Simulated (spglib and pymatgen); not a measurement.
Simulated powder pattern, Cu Kα, λ = 1.54184 Å (kinematic, ideal powder, no thermal factors, no anomalous dispersion; the 14 strongest lines at most, above 1 %, up to 2θ = 90°):

| 2θ (°) | I/Imax (%) |
|---|---|
| 22.75 | 16 |
| 22.85 | 9.5 |
| 32.11 | 22 |
| 32.47 | 100 |
| 32.69 | 25 |
| 39.78 | 10 |
| 40.26 | 13 |
| 46.47 | 25 |
| 46.69 | 15 |
| 53.37 | 9.4 |
| 57.47 | 12 |
| 58.15 | 11 |
| 58.20 | 21 |
| 68.00 | 13 |

### Question
Pick the candidate that matches the pattern.
A) PrMn7O12, R-3, hexagonal axes (No. 148), a = b = 10.7502 Å, c = 6.5599 Å, α = β = 90.00°, γ = 120.00°
B) PrMnO3, Pnma (No. 62), a = 5.5753 Å, b = 7.7825 Å, c = 5.4793 Å, α = β = γ = 90.00°
C) PrMn7O12, C2/m (No. 12), a = 10.7010 Å, b = 7.5526 Å, c = 7.5761 Å, α = γ = 90.00°, β = 134.70°

### Answer
B, PrMnO3, Pnma (No. 62), a = 5.5753 Å, b = 7.7825 Å, c = 5.4793 Å, α = β = γ = 90.00°

Other candidates: PrMn7O12, DFT-relaxed, Materials Project mp-1188985; PrMn7O12, DFT-relaxed, Materials Project mp-1205396.

Structure: Materials Project mp-22564, relaxed with DFT. Worked out with spglib and pymatgen to 0.01 Å.
